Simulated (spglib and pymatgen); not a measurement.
```yaml
crystal:
  lattice:
    - [-2.22906, 2.22906, 5.05858]
    - [2.22906, -2.22906, 5.05858]
    - [2.22906, 2.22906, -5.05858]
  atoms:
    - { symbol: La, position: [0.00000, 0.00000, 0.00000] }
    - { symbol: Ge, position: [0.62749, 0.62749, 0.00000] }
    - { symbol: Ge, position: [0.37251, 0.37251, 0.00000] }
    - { symbol: Pt, position: [0.75000, 0.25000, 0.50000] }
    - { symbol: Pt, position: [0.25000, 0.75000, 0.50000] }
```

Compute the reciprocal basis b1, b2, b3 (a_i·b_j = 2π δ_ij).

rows in 1/Å:
```
0.0000  1.4094  0.6210
1.4094  0.0000  0.6210
1.4094  1.4094  0.0000
```

Zone volume 2.467 Å⁻³.

Reduce the Γ-centred 10×10×10 Monkhorst–Pack mesh by symmetry and time reversal: how many points are left?

102 of 1000.

Coordinates from mp-21057 of the Materials Project (computed, not measured). By spglib and pymatgen, symprec 0.01 Å.
